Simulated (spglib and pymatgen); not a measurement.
**Gd$_{3}$MnB$_{7}$ in Cmcm**

Space group Cmcm (No. 63); a = 3.4483 Å, b = 15.9090 Å, c = 9.3708 Å, α = β = γ = 90.00°

```json
[
 {"atom": "Gd", "site": "8f", "symmetry": "m..", "x": "0.0000", "y": "0.1042", "z": "0.5614"},
 {"atom": "Gd", "site": "4c", "symmetry": "m2m", "x": "0.0000", "y": "0.2415", "z": "0.2500"},
 {"atom": "Mn", "site": "4c", "symmetry": "m2m", "x": "0.0000", "y": "0.0541", "z": "0.2500"},
 {"atom": "B", "site": "4c", "symmetry": "m2m", "x": "0.0000", "y": "0.4622", "z": "0.2500"},
 {"atom": "B", "site": "8f", "symmetry": "m..", "x": "0.0000", "y": "0.7271", "z": "0.0310"},
 {"atom": "B", "site": "8f", "symmetry": "m..", "x": "0.0000", "y": "0.6300", "z": "0.1531"},
 {"atom": "B", "site": "8f", "symmetry": "m..", "x": "0.0000", "y": "0.5228", "z": "0.0987"}
]
```

### Question
Decompose the zone-centre vibrations into irreducible representations and say which are IR or Raman active.

### Answer
Point group mmm, 22 atoms in the primitive cell, 66 modes. Γ = 11Ag + 7B1g + 4B2g + 11B3g + 4Au + 11B1u + 11B2u + 7B3u. Acoustic: B1u + B2u + B3u. IR active: 10B1u + 10B2u + 6B3u. Raman active: 11Ag + 7B1g + 4B2g + 11B3g. Silent: 4Au. (Labels as in phonopy's character tables, standard setting.)

### Question
Which tensor components does the point group allow?

### Answer
```
Quantity                                                                                Value
------------------------  -------------------------------------------------------------------
Point group                                                                               mmm
Centre of inversion                                                                       yes
Chiral (Sohncke) group                                                                     no
Spontaneous polarisation                                                            forbidden
Dielectric tensor                                       3 independent; non-zero ε11, ε22, ε33
Piezoelectric tensor                                                                 all zero
Elastic tensor            9 independent; non-zero C11, C12, C13, C22, C23, C33, C44, C55, C66
```

(Cartesian frame: a along x, b in the xy plane; Voigt indices.)

Structure: Materials Project mp-976437, relaxed with DFT. By spglib and pymatgen, symprec 0.01 Å.
